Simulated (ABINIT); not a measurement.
# Worked example: self-consistent single point of Ge₃Pd (P1, 4 atoms in the cell) in ABINIT

Method: PBEsol, PAW (JTH v2.0 PBE PAW, files made for PBE) (plane waves; ABINIT).

Input as run:

```
# Ge3Pd, JTH v2.0 PBE PAW
pp_dirpath "./"
pseudos "Ge.GGA_PBE-JTH.xml, Pd.GGA_PBE-JTH.xml"
acell 4.1420200000 4.1420200000 4.1420200000 Angstrom
rprim
         1.0000000000    0.0000000000    0.0000000000
         0.0000000000    1.0000000000    0.0000000000
         0.0000000000    0.0000000000    1.0000000000
natom 4
ntypat 2
znucl 32 46
typat 1 1 1 2
xred
         0.0012730000    0.4999830000    0.5006650000
         0.5009010000    0.9999150000    0.5020230000
         0.5043120000    0.4996840000    0.0006030000
         0.9935140000    0.0004180000    0.9967090000
ecut 24 Ha
pawecutdg 48 Ha
pawxcdev 0
ixc -116133
occopt 7
tsmear 0.00999582
nband 39
kptopt 1
ngkpt 5 5 5
nshiftk 1
shiftk 0 0 0
nstep 100
toldfe 1.0e-09
prtwf 0
prtden 0
enunit 2
```

The program printed (abridged):

```
 Symmetries : space group P1 (#  1); Bravais aP (primitive triclinic)

 -outvars: echo values of preprocessed input variables --------
            acell      7.8272834369E+00  7.8272834369E+00  7.8272834369E+00 Bohr
             ecut      2.40000000E+01 Hartree
           enunit           2
              ixc     -116133
         kptrlatt        5    0    0      0    5    0      0    0    5
          kptrlen      3.91364172E+01
            natom           4
            nband          39
            ngfft          36      36      36
          ngfftdg          50      50      50
             nkpt          63
            nstep         100
             nsym           1
           ntypat           2
           occopt           7
        pawecutdg      4.80000000E+01 Hartree
         pawxcdev           0
          spgroup           1
           toldfe      1.00000000E-09 Hartree
           tsmear      9.99582000E-03 Hartree
            typat      1  1  1  2
           useylm           1
             xred      1.2730000000E-03  4.9998300000E-01  5.0066500000E-01
                       5.0090100000E-01  9.9991500000E-01  5.0202300000E-01
                       5.0431200000E-01  4.9968400000E-01  6.0300000000E-04
                       9.9351400000E-01  4.1800000000E-04  9.9670900000E-01
            znucl       32.00000   46.00000

== DATASET  1 ==================================================================

 Real(R)+Recip(G) space primitive vectors, cartesian coordinates (Bohr,Bohr^-1):
 R(1)=  7.8272834  0.0000000  0.0000000  G(1)=  0.1277582  0.0000000  0.0000000
 R(2)=  0.0000000  7.8272834  0.0000000  G(2)=  0.0000000  0.1277582  0.0000000
 R(3)=  0.0000000  0.0000000  7.8272834  G(3)=  0.0000000  0.0000000  0.1277582
 Unit cell volume ucvol=  4.7954921E+02 bohr^3
 Angles (23,13,12)=  9.00000000E+01  9.00000000E+01  9.00000000E+01 degrees

 Coarse grid specifications (used for wave-functions):

 getcut: wavevector=  0.0000  0.0000  0.0000  ngfft=  36  36  36
         ecut(hartree)=     24.000   => boxcut(ratio)=   2.08555

 Fine grid specifications (used for densities):

 getcut: wavevector=  0.0000  0.0000  0.0000  ngfft=  50  50  50
         ecut(hartree)=     48.000   => boxcut(ratio)=   2.04820

   6.37953804E+03                                ecore*ucvol(ha*bohr**3)

_setup2: Arith. and geom. avg. npw (full set) are    2695.448    2695.442

--- !BeginCycle
solver: {iscf: 17, nstep: 100, nline: 4, wfoptalg: 10, }
tolerances: {toldfe: 1.00E-09, }
...

     iter   Etot(hartree)      deltaE(h)  residm     nres2
 ETOT  1  -397.46991383946    -3.975E+02 6.636E+01 1.190E+02
 ETOT  2  -417.13976737867    -1.967E+01 8.737E-01 1.334E+02
 ETOT  3  -415.38405014241     1.756E+00 3.773E+00 2.790E+01
 ETOT  4  -415.52775106059    -1.437E-01 2.670E-01 7.613E+00
 ETOT  5  -415.50477055483     2.298E-02 2.003E-01 7.956E+00
 ETOT  6  -415.51144714610    -6.677E-03 3.212E-02 8.385E+00
   [... 30 lines left out ...]
 ETOT 37  -415.46424834295     4.518E-09 2.938E-05 9.121E-08
 ETOT 38  -415.46424834597    -3.019E-09 9.132E-05 2.480E-07
 ETOT 39  -415.46424835465    -8.676E-09 3.969E-05 2.270E-07
 ETOT 40  -415.46424835470    -4.889E-11 6.925E-05 2.327E-07
 ETOT 41  -415.46424835562    -9.292E-10 3.014E-05 2.892E-07

 At SCF step   41, etot is converged :
  for the second time, diff in etot=  9.292E-10 < toldfe=  1.000E-09

 Cartesian components of stress tensor (hartree/bohr^3)
  sigma(1 1)=  1.57751174E-04  sigma(3 2)= -3.35020672E-08
  sigma(2 2)=  1.57693763E-04  sigma(3 1)= -1.17152497E-08
  sigma(3 3)=  1.57710786E-04  sigma(2 1)=  5.82057479E-08

 ----iterations are completed or convergence reached----

 reduced coordinates (array xred) for    4 atoms
       0.001273000000      0.499983000000      0.500665000000
       0.500901000000      0.999915000000      0.502023000000
       0.504312000000      0.499684000000      0.000603000000
       0.993514000000      0.000418000000      0.996709000000
 cartesian forces (eV/Angstrom) at end:
    1      0.04721137805719     0.00019348525965    -0.00362065146013
    2     -0.00808722762105    -0.00328850367295    -0.00629622031767
    3     -0.01104587238314     0.00067656971301     0.02625526900553
    4     -0.02807827805301     0.00241844870028    -0.01633839722772
 frms,max,avg= 1.8777004E-02 4.7211378E-02   4.490E-04  2.165E-04 -9.585E-04 e/A
 length scales=  7.827283436935  7.827283436935  7.827283436935 bohr
              =  4.142020000000  4.142020000000  4.142020000000 angstroms
 Fermi (or HOMO) energy (hartree) =   0.34833   Average Vxc (hartree)=  -0.40640
 Eigenvalues (hartree) for nkpt=  63  k points:
 kpt#   1, nband= 39, wtk=  0.00800, kpt=  0.0000  0.0000  0.0000 (reduced coord)
  -2.73812   -1.48038   -1.48037   -1.48035   -0.55138   -0.55136   -0.55136   -0.55102
  -0.54890   -0.54886   -0.54728   -0.54727   -0.54722   -0.54685   -0.54681   -0.54520
  -0.54504   -0.54501   -0.54501   -0.11056    0.13639    0.13652    0.22737    0.22739
   0.22747    0.25849    0.25863    0.25867    0.29845    0.29851    0.38628    0.46528
   0.46538    0.46545    0.56163    0.56167    0.56170    0.68688    0.68700
      occupation numbers for kpt#   1
   2.00000    2.00000    2.00000    2.00000    2.00000    2.00000    2.00000    2.00000
   2.00000    2.00000    2.00000    2.00000    2.00000    2.00000    2.00000    2.00000
   2.00000    2.00000    2.00000    2.00000    2.00000    2.00000    2.00000    2.00000
   2.00000    2.00000    2.00000    2.00000    2.00000    2.00000    0.00000    0.00000
   0.00000    0.00000    0.00000    0.00000    0.00000    0.00000    0.00000
 prteigrs : prtvol=0 or 1, do not print more k-points.

 Fermi (or HOMO) energy (eV) =   9.47860   Average Vxc (eV)= -11.05868
 Eigenvalues (   eV  ) for nkpt=  63  k points:
 kpt#   1, nband= 39, wtk=  0.00800, kpt=  0.0000  0.0000  0.0000 (reduced coord)
 -74.50807  -40.28319  -40.28305  -40.28246  -15.00385  -15.00319  -15.00316  -14.99400
 -14.93629  -14.93533  -14.89217  -14.89198  -14.89066  -14.88065  -14.87954  -14.83560
 -14.83140  -14.83061  -14.83051   -3.00850    3.71149    3.71477    6.18717    6.18771
   6.18985    7.03395    7.03771    7.03887    8.12128    8.12297   10.51129   12.66087
  12.66363   12.66541   15.28262   15.28380   15.28461   18.69102   18.69428
 prteigrs : prtvol=0 or 1, do not print more k-points.

--- !EnergyTerms
comment             : Components of total free energy in Hartree
kinetic             :  3.26456323145086E+01
hartree             :  6.75830663401650E+01
xc                  : -1.10550459474105E+01
Ewald energy        : -2.65293057531845E+02
psp_core            :  1.33031978501302E+01
local_psp           : -2.36110620891339E+02
spherical_terms     : -1.65346855994460E+01
internal            : -4.15461513465236E+02
'-kT*entropy'       : -2.63282980166754E-03
total_energy        : -4.15464146295038E+02
total_energy_eV     : -1.13053543649015E+04
...

-Cartesian components of stress tensor (GPa)         [Pressure= -4.6402E+00 GPa]
- sigma(1 1)=  4.64119899E+00  sigma(3 2)= -9.85664680E-04
- sigma(2 2)=  4.63950989E+00  sigma(3 1)= -3.44674488E-04
- sigma(3 3)=  4.64001072E+00  sigma(2 1)=  1.71247194E-03

 Calculation completed.
```

The run converged in 41 iterations.

The starting cell comes from a database of computed structures (which also holds hypothetical and non-ambient phases and stackings), without a prior relaxation at this level. Its atoms were displaced at random from the sites of space group no. 221. Spin polarisation is off. The potentials were made for another functional than the one used. With a pressure of about -5 GPa the cell is away from its equilibrium volume at this level.

Cost on one core of a shared machine: roughly 10 min.
